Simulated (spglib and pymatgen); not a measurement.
Space group C2/c (No. 15); a = 10.667 Å, b = 6.147 Å, c = 15.520 Å, α = 90.00°, β = 90.06°, γ = 90.00°

| atom | site | symmetry | x | y | z |
|---|---|---|---|---|---|
| K | 8f | 1 | 0.3293 | 0.0207 | 0.0846 |
| K | 4e | 2 | 0.0000 | 0.0554 | 0.2500 |
| Na | 4a | -1 | 0.0000 | 0.0000 | 0.0000 |
| Mo | 8f | 1 | 0.3375 | 0.0200 | 0.3610 |
| O | 8f | 1 | 0.1716 | 0.4489 | 0.2505 |
| O | 8f | 1 | 0.1839 | 0.0397 | 0.4089 |
| O | 8f | 1 | 0.0789 | 0.2297 | 0.6204 |
| O | 8f | 1 | 0.0815 | 0.3054 | 0.0823 |

Q: List the strongest reflections for Cu Kα radiation (λ = 1.54184 Å).

A: Simulated powder pattern, Cu Kα, λ = 1.54184 Å (kinematic, ideal powder, no thermal factors, no anomalous dispersion; the 30 strongest lines at most, above 1 %, up to 2θ = 90°):

```tsv
2θ (°)	d (Å)	I/Imax (%)	hkl
16.62	5.334	9.2	(200)
16.65	5.326	25	(110)
20.19	4.398	21	(-2 0 2)
20.22	4.393	60	(-1 1 2)+(202)
20.23	4.390	37	(112)
22.92	3.880	32	(004)
28.45	3.137	55	(-1 1 4)
28.46	3.136	29	(204)
29.01	3.078	100	(310)
29.05	3.073	45	(020)
33.66	2.663	11	(220)
37.27	2.412	5.5	(-3 1 4)
37.33	2.409	5.5	(024)
38.01	2.367	5.5	(223)
38.69	2.327	6.8	(-1 1 6)
38.71	2.326	16	(116)+(206)
41.05	2.199	22	(-4 0 4)
41.12	2.195	36	(224)
46.63	1.948	5.9	(132)+(-1 3 2)
50.05	1.822	5.4	(118)+(208)
51.07	1.788	12	(-4 2 4)
51.09	1.788	8.8	(514)
51.13	1.786	9.7	(-1 3 4)
51.39	1.778	8.9	(600)
51.47	1.775	14	(330)
56.06	1.640	9.4	(318)+(028)
60.12	1.539	16	(620)
62.33	1.490	5.7	(1 1 10)+(137)
67.78	1.383	5.5	(-7 1 4)
77.71	1.229	5.7	(4 2 10)+(1 3 10)
```

The structure is the DFT-relaxed one (GGA, GGA+U or r2SCAN) of Materials Project entry mp-557669. Worked out with spglib and pymatgen to 0.01 Å.
